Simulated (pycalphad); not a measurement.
An equivalent pycalphad script:

```python
from pycalphad import Database, equilibrium, calculate, variables as v
import numpy as np
db = Database('COST507.tdb')
comps = ['AL', 'MN', 'FE', 'VA']
phases = ['AL11MN4', 'AL12MN', 'AL13FE4', 'AL2FE', 'AL4MN', 'AL5FE2', 'AL5FE4', 'AL6MN', 'AL8MN5_D810', 'BCC_B2', 'CBCC_A12', 'CUB_A13', 'FCC_A1', 'HCP_A3', 'LIQUID']
eq = equilibrium(db, comps, phases, {v.X('MN'): 0.0127, v.X('FE'): 0.0062, v.T: np.arange(1850, 499, -25), v.P: 101325, v.N: 1}, output=['HM', 'SM'])
```

CALPHAD calculation (pycalphad, COST 507 light-alloy database (1999)), 1 atm. The database dates from 1999; later assessments differ in places, in temperatures and in the compounds included. Phase fractions are per mole of atoms. Diffusion is slow at the low end, where real alloys seldom reach equilibrium.

Results at three of the temperatures:

```
T = 1775.00 K, P = 101325 Pa, N = 1 mol of atoms
G = -109656 J/mol, H = 54363 J/mol, S = 92.40 J/(mol K)  (SER reference)
chemical potentials (J/mol): Al -107758, Mn -198553, Fe -227914
phase             fraction      x(Al)      x(Mn)      x(Fe)
LIQUID              1.0000     0.9811     0.0127     0.0062
```

```
T = 1100.00 K, P = 101325 Pa, N = 1 mol of atoms
G = -52038 J/mol, H = 32788 J/mol, S = 77.11 J/(mol K)  (SER reference)
chemical potentials (J/mol): Al -50385, Mn -129003, Fe -155955
phase             fraction      x(Al)      x(Mn)      x(Fe)
LIQUID              1.0000     0.9811     0.0127     0.0062
```

```
T = 975.00 K, P = 101325 Pa, N = 1 mol of atoms
G = -42635 J/mol, H = 28683 J/mol, S = 73.15 J/(mol K)  (SER reference)
chemical potentials (J/mol): Al -41012, Mn -118272, Fe -144488
phase             fraction      x(Al)      x(Mn)      x(Fe)
LIQUID              0.9935     0.9819     0.0121     0.0059
AL6MN               0.0065     0.8571     0.0981     0.0447
```

Changes of the phase set, refined by bisection:

```json
[
 {"T (K)": "977.9", "phases above": "liquid", "phases below": "AL6MN + liquid"},
 {"T (K)": "929.9", "phases above": "AL6MN + liquid", "phases below": "AL6MN + fcc + liquid"},
 {"T (K)": "929.3", "phases above": "AL6MN + fcc + liquid", "phases below": "AL6MN + fcc"}
]
```

Database names, with the compositions (at.%) that they take in these runs: AL6MN: Al 86 Mn 9 Fe 4.
